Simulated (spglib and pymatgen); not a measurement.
Input:

```yaml
crystal:
  lattice:
    - [3.00864, -7.41750, 0.00000]
    - [3.00864, 7.41750, 0.00000]
    - [0.00000, 0.00000, 7.88249]
  atoms:
    - { symbol: Ho, position: [0.11351, 0.88649, 0.41757] }
    - { symbol: Ho, position: [0.88649, 0.11351, 0.58243] }
    - { symbol: Ho, position: [0.38649, 0.61351, 0.91757] }
    - { symbol: Ho, position: [0.61351, 0.38649, 0.08243] }
    - { symbol: Al, position: [0.00000, 0.00000, 0.00000] }
    - { symbol: Al, position: [0.50000, 0.50000, 0.50000] }
    - { symbol: Al, position: [0.03213, 0.46787, 0.25000] }
    - { symbol: Al, position: [0.96787, 0.53213, 0.75000] }
    - { symbol: Al, position: [0.46787, 0.03213, 0.75000] }
    - { symbol: Al, position: [0.53213, 0.96787, 0.25000] }
    - { symbol: Ge, position: [0.20286, 0.29714, 0.25000] }
    - { symbol: Ge, position: [0.79714, 0.70286, 0.75000] }
    - { symbol: Ge, position: [0.29714, 0.20286, 0.75000] }
    - { symbol: Ge, position: [0.70286, 0.79714, 0.25000] }
    - { symbol: Ge, position: [0.18438, 0.81562, 0.05060] }
    - { symbol: Ge, position: [0.81562, 0.18438, 0.94940] }
    - { symbol: Ge, position: [0.31562, 0.68438, 0.55060] }
    - { symbol: Ge, position: [0.68438, 0.31562, 0.44940] }
```

Question: What is the symmetry of this crystal? Give space group, standard cell and sites.

Answer: Orthorhombic, point group mmm, Pearson symbol oS36; the primitive cell holds 18 atoms. Sites, in one of the equivalent choices of origin:

Space group Cmce (No. 64); a = 6.017 Å, b = 14.835 Å, c = 7.882 Å, α = 90.00°, β = 90.00°, γ = 90.00°

```
atom  site  symmetry       x       y       z
----  ----  --------  ------  ------  ------
Ho      8f       m..  0.0000  0.3865  0.0824
Al      4a     2/m..  0.0000  0.0000  0.0000
Al      8e       .2.  0.2500  0.2179  0.2500
Ge      8e       .2.  0.2500  0.0471  0.2500
Ge      8f       m..  0.0000  0.3156  0.4494
```

The structure is the DFT-relaxed one (GGA, GGA+U or r2SCAN) of Materials Project entry mp-1188696. Analysis: spglib and pymatgen, 0.01 Å.
